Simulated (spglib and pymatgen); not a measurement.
Space group P4/mbm (No. 127); a = 8.172 Å, b = 8.172 Å, c = 4.846 Å, α = 90.00°, β = 90.00°, γ = 90.00°

| atom | site | symmetry | x | y | z |
|---|---|---|---|---|---|
| Sm | 2a | 4/m.. | 0.0000 | 0.0000 | 0.0000 |
| In | 4g | m.2m | 0.3757 | 0.1243 | 0.0000 |
| Ni | 2c | m.mm | 0.0000 | 0.5000 | 0.5000 |
| Ni | 8j | m.. | 0.2079 | 0.0652 | 0.5000 |
| Ni | 8k | ..m | 0.1764 | 0.3236 | 0.2527 |

Problem. How many optical modes are there at Γ, of which symmetry, and which show in IR and Raman spectra?

Solution. Point group 4/mmm, 24 atoms in the primitive cell, 72 modes. Γ = 5A1g + 4A2g + 4B1g + 5B2g + 6Eg + 3A1u + 6A2u + 5B1u + 2B2u + 13Eu. Acoustic: A2u + Eu. IR active: 5A2u + 12Eu. Raman active: 5A1g + 4B1g + 5B2g + 6Eg. Silent: 4A2g + 3A1u + 5B1u + 2B2u. (Labels as in phonopy's character tables, standard setting.)

The structure is the DFT-relaxed one (GGA, GGA+U or r2SCAN) of Materials Project entry mp-1191123. (spglib and pymatgen; tolerance 0.01 Å.)
